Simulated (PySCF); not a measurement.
Gas-phase reaction: SiCl2F2 + 2 SiCl2 = 2 SiCl3F + Si

Computed with PySCF and rigid-rotor harmonic-oscillator thermochemistry at 1 bar. † marks an energy on the PBE0/def2-TZVP geometry and frequencies; other levels use their own. CCSD(T) freezes the core. Open shells (unrestricted): Si (multiplicity 3); the rest are closed-shell singlets. Spin-orbit splitting is ignored; it lowers the true energy and changes the entropy of Si. CCSD(T) isn't extrapolated to the basis-set limit.

BLYP/def2-TZVP† gives ΔH°(298 K) = 181 kJ.

Task: What do ωB97X-V/def2-TZVP†, CCSD(T)/def2-SVP†, PBE/def2-SVP give?

Result: ωB97X-V/def2-TZVP†: 119 kJ; CCSD(T)/def2-SVP†: 96 kJ; PBE/def2-SVP: 153 kJ. For scale, ΔH°(298 K) is 181 kJ at this level, 146 kJ at ωB97M-V/def2-TZVP†, and runs from 27 to 254 kJ over the 20 levels computed.
